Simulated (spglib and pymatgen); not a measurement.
Total pair distribution g(r) of the ideal crystal, all pairs weighted alike, broadened by a Gaussian of σ = 0.08 Å:

```
r (Å) | g(r)
      1.4 |  0.00
      1.5 | # 0.08
      1.6 | ######## 0.99
      1.7 | ###################### 2.62
      1.8 | ############ 1.47
      1.9 | # 0.17
      2.0 |  0.00
      2.1 |  0.00
      2.2 |  0.00
      2.3 |  0.00
      2.4 |  0.00
      2.5 |  0.00
      2.6 |  0.04
      2.7 | ###### 0.76
      2.8 | ########################### 3.26
      2.9 | ############################## 3.63
      3.0 | ############# 1.56
      3.1 | ###### 0.72
      3.2 | ######### 1.06
      3.3 | ######## 1.02
      3.4 | #### 0.47
      3.5 | ##### 0.65
      3.6 | ########## 1.22
      3.7 | ###### 0.73
      3.8 | ########### 1.29
      3.9 | ############## 1.68
      4.0 | ####### 0.82
      4.1 | ### 0.40
      4.2 | ######## 1.02
      4.3 | ################ 1.93
      4.4 | ################# 2.11
      4.5 | ############ 1.46
      4.6 | ####### 0.83
      4.7 | #### 0.43
      4.8 | ## 0.26
      4.9 | ### 0.41
      5.0 | #### 0.43
      5.1 | ## 0.23
      5.2 |  0.03
      5.3 |  0.03
      5.4 | ### 0.31
      5.5 | ######## 0.92
      5.6 | ########## 1.24
      5.7 | ############### 1.83
      5.8 | ################## 2.18
      5.9 | ############# 1.59
      6.0 | ########## 1.24
```

Problem. Which structure gives this pair distribution?
A. Mn3ZnN, Pm-3m (No. 221), a = b = c = 3.9624 Å, α = β = γ = 90.00°
B. Mn3PdN, Pm-3m (No. 221), a = b = c = 3.9428 Å, α = β = γ = 90.00°
C. Mn3GaN, Pm-3m (No. 221), a = b = c = 3.9952 Å, α = β = γ = 90.00°
D. Ba3MnN3, P6₃/m (No. 176), a = b = 8.2025 Å, c = 5.5338 Å, α = β = 90.00°, γ = 120.00°

Solution. D, Ba3MnN3, P6₃/m (No. 176), a = b = 8.2025 Å, c = 5.5338 Å, α = β = 90.00°, γ = 120.00°

Other candidates: Mn3GaN, DFT-relaxed, Materials Project mp-627439; Mn3PdN, DFT-relaxed, Materials Project mp-10198; Mn3ZnN, DFT-relaxed, Materials Project mp-15805.

Coordinates from mp-9324 of the Materials Project (computed, not measured). By spglib and pymatgen, symprec 0.01 Å.
